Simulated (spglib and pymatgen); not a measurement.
**Sr(GaAs)2: one structure**

```cif
data_As8Ga8Sr4
_chemical_formula_sum 'Sr4 Ga8 As8'
_space_group_name_H-M_alt 'P2/m'
_space_group_IT_number 10
_space_group_name_Hall '-P 2y'
_cell_length_a 9.62215
_cell_length_b 4.06142
_cell_length_c 12.56839
_cell_angle_alpha 90.000
_cell_angle_beta 95.937
_cell_angle_gamma 90.000
loop_
_space_group_symop_operation_xyz
  'x, y, z'
  '-x, -y, -z'
  '-x, y, -z'
  'x, -y, z'
loop_
_atom_site_label
_atom_site_type_symbol
_atom_site_symmetry_multiplicity
_atom_site_Wyckoff_symbol
_atom_site_fract_x
_atom_site_fract_y
_atom_site_fract_z
_atom_site_occupancy
Sr1 Sr 1 d 0.50000 0.00000 0.00000 1
Sr2 Sr 1 c 0.00000 0.00000 0.50000 1
Sr3 Sr 2 n 0.20190 0.50000 0.77540 1
Ga1 Ga 2 n 0.19540 0.50000 0.32370 1
Ga2 Ga 2 m 0.40010 0.00000 0.55320 1
Ga3 Ga 2 n 0.39240 0.50000 0.21980 1
Ga4 Ga 2 m 0.10750 0.00000 0.06320 1
As1 As 2 m 0.05200 0.00000 0.25720 1
As2 As 2 m 0.54900 0.00000 0.24650 1
As3 As 2 n 0.24420 0.50000 0.52350 1
As4 As 2 n 0.25900 0.50000 0.03400 1
```

Task: Compute the powder pattern for Fe Kα radiation (λ = 1.93735 Å).

Result: Simulated powder pattern, Fe Kα, λ = 1.93735 Å (kinematic, ideal powder, no thermal factors, no anomalous dispersion; the 30 strongest lines at most, above 1 %, up to 2θ = 90°):

```csv
2θ (°),d (Å),I/Imax (%),hkl
27.99,4.005,7.2,(-2 0 2)
33.05,3.406,4.2,(012)
36.11,3.125,43,(004)
36.46,3.096,100,(210)
36.84,3.066,10,(-1 0 4)
36.99,3.054,14,(-2 1 1)
37.45,3.017,5.8,(301)
38.09,2.969,5.1,(-3 0 2)
38.21,2.960,20,(211)
39.25,2.884,16,(104)
39.72,2.852,5.4,(-2 1 2)
41.25,2.750,5.3,(-2 0 4)
42.55,2.670,7.2,(-3 0 3)
45.61,2.499,14,(-3 1 1)
45.93,2.483,6.4,(-1 0 5)
50.35,2.277,9.5,(-2 1 4)
54.11,2.130,28,(214)
55.99,2.064,4.1,(-4 1 1)
56.73,2.039,16,(-3 1 4)
56.98,2.031,32,(020)
57.55,2.012,10.0,(-2 1 5)
57.57,2.012,9.2,(-4 1 2)
58.35,1.987,4.2,(-2 0 6)
60.53,1.922,3.9,(-5 0 1)
61.86,1.885,12,(215)
61.92,1.883,10,(314)
69.34,1.703,14,(024)
71.38,1.660,5.9,(124)
72.54,1.637,4.7,(-1 1 7)
72.93,1.630,4.4,(512)
```

Structure: Materials Project mp-972120, relaxed with DFT. By spglib and pymatgen, symprec 0.01 Å.
